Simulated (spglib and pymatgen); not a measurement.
# CsPrS2 in P6₃/mmc

```cif
data_Cs2Pr2S4
_chemical_formula_sum 'Cs2 Pr2 S4'
_space_group_name_H-M_alt 'P63/mmc'
_space_group_IT_number 194
_space_group_name_Hall '-P 6c 2c'
_cell_length_a 4.26357
_cell_length_b 4.26357
_cell_length_c 16.22379
_cell_angle_alpha 90.000
_cell_angle_beta 90.000
_cell_angle_gamma 120.000
loop_
_atom_site_label
_atom_site_type_symbol
_atom_site_symmetry_multiplicity
_atom_site_Wyckoff_symbol
_atom_site_fract_x
_atom_site_fract_y
_atom_site_fract_z
_atom_site_occupancy
Cs1 Cs 2 c 0.33333 0.66667 0.25000 1
Pr1 Pr 2 a 0.00000 0.00000 0.00000 1
S1 S 4 f 0.66667 0.33333 0.09430 1
```

Do the factor-group analysis of the Γ-point phonons.

Point group 6/mmm, 8 atoms in the primitive cell, 24 modes. Γ = A1g + 2B1g + E1g + 2E2g + 3A2u + 2B2u + 3E1u + 2E2u. Acoustic: A2u + E1u. IR active: 2A2u + 2E1u. Raman active: A1g + E1g + 2E2g. Silent: 2B1g + 2B2u + 2E2u. (Labels as in phonopy's character tables, standard setting.)

Structure: Materials Project mp-9037, relaxed with DFT. (spglib and pymatgen; tolerance 0.01 Å.)
